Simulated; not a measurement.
# Habitual settings against a tight run: SiO2 (I-42d, 6 atoms in the cell)

Self-consistent single point.

```
CELL_PARAMETERS angstrom
     -2.46391     2.46391     3.63593
      2.46391    -2.46391     3.63593
      2.46391     2.46391    -3.63593
ATOMIC_POSITIONS crystal
  Si 0.00000 0.00000 0.00000
  Si 0.75000 0.25000 0.50000
  O  0.37500 0.22179 0.34679
  O  0.77821 0.12500 0.15321
  O  0.87500 0.02821 0.65321
  O  0.97179 0.62500 0.84679
```

Method: PBEsol, harder PAW files (source: dft) made with PBE (plane waves).

Base settings: basis.ecutwfc = 930 eV; kpoints.mp_grid.grid = 10 10 10; hamiltonian.xc = pbesol; hamiltonian.pseudopotentials = {kind: paw, source: dft}; scf.occupations.method = gaussian; scf.occupations.width = 0.01 eV.

Tight run (finer mesh or higher cutoff; not a proven limit): basis.ecutwfc: 930 eV → 1300 eV; kpoints.mp_grid.grid: 10 10 10 → 14 14 14; scf.convergence.dr2_threshold: default (1e-07 eV) → 1e-09 eV. It gave top of the valence band (on the code's own zero) 0.83 eV; gap on the k-point mesh 5.99 eV; pressure 4.87 GPa; largest force (vector length) 0.322 eV/Å.

Quick runs, as changes from the base:
- A: the base itself
- B: basis.ecutwfc: 930 eV → 465 eV; kpoints.mp_grid.grid: 10 10 10 → 4 4 4; kpoints.mp_grid.shift: default → 0.5 0.5 0.5
- C: basis.ecutwfc: 930 eV → 650 eV; kpoints.mp_grid.grid: 10 10 10 → 8 8 8; scf.occupations.method: gaussian → methfessel_paxton; scf.occupations.width: 0.01 eV → 0.136 eV; kpoints.mp_grid.shift: default → 0.5 0.5 0.5; scf.convergence.dr2_threshold: default (1e-07 eV) → 0.001 eV
- D: kpoints.mp_grid.grid: 10 10 10 → 4 4 4
- E: basis.ecutwfc: 930 eV → 745 eV; kpoints.mp_grid.grid: 10 10 10 → 6 6 6; scf.occupations.method: gaussian → fermi_dirac; scf.occupations.width: 0.01 eV → 0.136 eV; scf.convergence.dr2_threshold: default (1e-07 eV) → 0.001 eV
- F: basis.ecutwfc: 930 eV → 560 eV; kpoints.mp_grid.grid: 10 10 10 → 6 6 6; kpoints.mp_grid.shift: default → 0.5 0.5 0.5
- G: kpoints.mp_grid.grid: 10 10 10 → 4 4 4; hamiltonian.xc: pbesol → b3lyp [B3LYP]
- H: kpoints.mp_grid.grid: 10 10 10 → 4 4 4; hamiltonian.xc: pbesol → hse06 [HSE06]

Dashes: time of A, B, C, D, E, F, under 30 s; energy of G, H, another energy zero; count of G, H, another kind of functional, whose work the count does not hold.

Gaps are read on each run's own mesh, which may miss the band edges.

† marks runs with another functional, U, potentials or spin treatment: their distance from the tight run is not a convergence error alone.

The count of work is k-points × plane waves × bands × iterations; it is no time. Core times come from one kind of shared machine and are given to one figure; runs under 30 s give none.

Pressures in the table are the program's without its Pulay estimate, at a fixed set of plane waves; the tight run's value above holds the estimate.

The starting cell comes from a database of computed structures (which also holds hypothetical and non-ambient phases and stackings), without a prior relaxation at this level. Its lattice was rescaled by a random factor within 2.5 % of one. In the base run, with a pressure of about 5 GPa the cell is away from its equilibrium volume at this level.

```tsv
run	energy less tight (meV/atom)	pressure less tight (GPa)	largest miss in a force vector (eV/Å)	gap on the mesh less tight (eV)	count of work / tight	core time / tight (rough)
A	0.3	0.00	0.000	0.000	0.22	–
B	716.6	-33.68	0.008	0.256	0.0083	–
C	39.1	-3.31	0.002	0.089	0.050	–
D	0.3	0.00	0.000	0.000	0.028	–
E	6.2	-0.68	0.001	-0.010	0.026	–
F	178.8	-11.31	0.010	0.136	0.028	–
G†	–	-0.71	0.146	2.044	–	3
H†	–	-2.03	0.184	1.808	–	3
```

Among the runs at the tight run's level, the energy misses run from 0.3 to 716.6 meV/atom.

Keys are those of the program.
